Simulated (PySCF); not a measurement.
Donors bound to Ga(CH3)3. Isolated molecules, 0 K electronic values unless said otherwise. One relaxed conformer stands for each flexible species; it need not be the lowest. Strings in code marks are SMILES.

Computed with PySCF 2.14.0 with PBE-D3(BJ)/def2-TZVP // PBE0-D3(BJ)/def2-SVP. 

| species | HOMO–LUMO gap (eV) | LUMO (eV) |
|---|---|---|
| adduct with H2O ([Ga(CH3)3(H2O)]) | 4.67 | -1.05 |
| free base H2O (`O`) | 6.93 | -0.05 |
| adduct with CO ([Ga(CH3)3(CO)]) | 3.31 | -2.78 |
| adduct with pyridine | 2.63 | -2.72 |
| free base pyridine (`c1cccnc1`) | 4.05 | -1.78 |
| adduct with NCH ([Ga(CH3)3(NCH)]) | 3.57 | -2.00 |
| adduct with H2S ([Ga(CH3)3(H2S)]) | 4.56 | -1.28 |
| adduct with S(CH3)2 | 4.96 | -0.69 |
